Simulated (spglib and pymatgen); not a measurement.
**Gd$_{2}$Al$_{3}$Ge$_{4}$: one structure**

```
Gd2Al3Ge4
1.0
    2.94123    -7.50764     0.00000
    2.94123     7.50764     0.00000
    0.00000     0.00000     7.97584
Gd Al Ge
4 6 8
Direct
  0.11482   0.88518   0.41869
  0.88518   0.11482   0.58131
  0.38518   0.61482   0.91869
  0.61482   0.38518   0.08131
  0.00000   0.00000   0.00000
  0.50000   0.50000   0.50000
  0.03171   0.46829   0.25000
  0.96829   0.53171   0.75000
  0.46829   0.03171   0.75000
  0.53171   0.96829   0.25000
  0.20138   0.29862   0.25000
  0.79862   0.70138   0.75000
  0.29862   0.20138   0.75000
  0.70138   0.79862   0.25000
  0.18464   0.81536   0.05083
  0.81536   0.18464   0.94917
  0.31536   0.68464   0.55083
  0.68464   0.31536   0.44917
```

**Question.** Compute the reciprocal basis b1, b2, b3 (a_i·b_j = 2π δ_ij).

**Answer.** rows in 1/Å:
```
 1.0681  -0.4185   0.0000
 1.0681   0.4185   0.0000
 0.0000   0.0000   0.7878
```

Zone volume 0.7042 Å⁻³.

**Question.** How many irreducible k-points remain of a Γ-centred 4×4×3 mesh, with time reversal?

**Answer.** 14 of 48.

Structure: Materials Project mp-1190462, relaxed with DFT. Analysis: spglib and pymatgen, 0.01 Å.
